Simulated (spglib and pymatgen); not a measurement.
Eu3(GaP2)2: one structure

Space group C2/c (No. 15); a = 12.934 Å, b = 10.116 Å, c = 6.566 Å, α = γ = 90.00°, β = 90.75°

```csv
atom,site,symmetry,x,y,z
Eu,8f,1,0.1218,0.3730,0.4649
Eu,4e,2,0.0000,0.1004,0.7500
Ga,8f,1,0.2035,0.1218,0.0845
P,8f,1,0.3854,0.1739,0.0251
P,8f,1,0.1555,0.0865,0.4326
```

**Question.** List the strongest reflections for Ag Kα radiation (λ = 0.560885 Å).

**Answer.** Simulated powder pattern, Ag Kα, λ = 0.560885 Å (kinematic, ideal powder, no thermal factors, no anomalous dispersion; the 30 strongest lines at most, above 1 %, up to 2θ = 30°):

```json
[
 {"2θ (°)": "6.37", "I/Imax (%)": "8.1", "hkl": "(111)"},
 {"2θ (°)": "8.11", "I/Imax (%)": "12", "hkl": "(310)"},
 {"2θ (°)": "9.41", "I/Imax (%)": "100", "hkl": "(-2 2 1)"},
 {"2θ (°)": "9.53", "I/Imax (%)": "49", "hkl": "(311)"},
 {"2θ (°)": "9.80", "I/Imax (%)": "17", "hkl": "(002)"},
 {"2θ (°)": "9.95", "I/Imax (%)": "7.5", "hkl": "(400)"},
 {"2θ (°)": "10.63", "I/Imax (%)": "44", "hkl": "(112)"},
 {"2θ (°)": "10.94", "I/Imax (%)": "16", "hkl": "(-2 0 2)"},
 {"2θ (°)": "11.03", "I/Imax (%)": "9.6", "hkl": "(131)"},
 {"2θ (°)": "12.73", "I/Imax (%)": "40", "hkl": "(040)"},
 {"2θ (°)": "12.85", "I/Imax (%)": "40", "hkl": "(510)+(421)"},
 {"2θ (°)": "13.12", "I/Imax (%)": "42", "hkl": "(331)"},
 {"2θ (°)": "13.70", "I/Imax (%)": "7.8", "hkl": "(-5 1 1)"},
 {"2θ (°)": "13.89", "I/Imax (%)": "28", "hkl": "(-4 0 2)+(-1 3 2)"},
 {"2θ (°)": "13.94", "I/Imax (%)": "23", "hkl": "(132)"},
 {"2θ (°)": "14.08", "I/Imax (%)": "11", "hkl": "(402)"},
 {"2θ (°)": "15.24", "I/Imax (%)": "12", "hkl": "(-1 1 3)"},
 {"2θ (°)": "15.71", "I/Imax (%)": "16", "hkl": "(530)"},
 {"2θ (°)": "16.09", "I/Imax (%)": "8.5", "hkl": "(042)+(-5 1 2)"},
 {"2θ (°)": "16.41", "I/Imax (%)": "10", "hkl": "(-5 3 1)"},
 {"2θ (°)": "17.73", "I/Imax (%)": "16", "hkl": "(-1 3 3)"},
 {"2θ (°)": "18.02", "I/Imax (%)": "8.0", "hkl": "(602)"},
 {"2θ (°)": "18.89", "I/Imax (%)": "19", "hkl": "(-4 4 2)+(-1 5 2)"},
 {"2θ (°)": "18.93", "I/Imax (%)": "7.7", "hkl": "(152)"},
 {"2θ (°)": "19.02", "I/Imax (%)": "14", "hkl": "(423)+(442)"},
 {"2θ (°)": "20.27", "I/Imax (%)": "8.8", "hkl": "(550)"},
 {"2θ (°)": "20.39", "I/Imax (%)": "16", "hkl": "(-2 6 1)"},
 {"2θ (°)": "21.62", "I/Imax (%)": "9.3", "hkl": "(821)+(460)"},
 {"2θ (°)": "21.87", "I/Imax (%)": "8.3", "hkl": "(-6 2 3)"},
 {"2θ (°)": "24.16", "I/Imax (%)": "8.3", "hkl": "(371)"}
]
```

Coordinates from mp-1189104 of the Materials Project (computed, not measured). (spglib and pymatgen; tolerance 0.01 Å.)
